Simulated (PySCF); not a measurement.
Gas-phase reaction: 2 HBNH + 2 BF₂ → N₂ + 2 F₂ + 4 BH

Method: PySCF energies plus ideal-gas RRHO corrections (1 bar). † marks an energy on the PBE0/def2-TZVP geometry and frequencies. CCSD(T) freezes the core. Open shells (unrestricted): BF₂ (multiplicity 2); the rest are closed-shell singlets. HBNH: computed as isolated molecules; such fragments, hydroxides, amides, oligomers or adducts are transient or little studied in the gas. CCSD(T) isn't extrapolated to the basis-set limit; its ΔH°(298 K) is 2630.4 kJ in def2-SVP and 2610.8 kJ in def2-TZVPP. The harmonic model lacks anharmonicity and excited electronic states, which grow with temperature; levels with a mode under 35 cm⁻¹ are left out.

ΔH° and ΔS° at 298 K: BLYP/def2-TZVP† 2671 kJ, 370 J/K; CCSD(T)/def2-TZVPP† 2611 kJ, 370 J/K; HF/def2-TZVP† 2689 kJ, 370 J/K.

Q: With the heat capacities included, give log10 K (1 bar) at 500, 800, 1200, 1400, 2000 K from BLYP/def2-TZVP†, CCSD(T)/def2-TZVPP†, HF/def2-TZVP†.

A: 
```csv
T (K),BLYP/def2-TZVP†,CCSD(T)/def2-TZVPP†,HF/def2-TZVP†
500,-259.5,-253.3,-261.5
800,-154.7,-150.8,-156.0
1200,-96.6,-93.9,-97.4
1400,-79.9,-77.7,-80.6
2000,-50.1,-48.6,-50.6
```
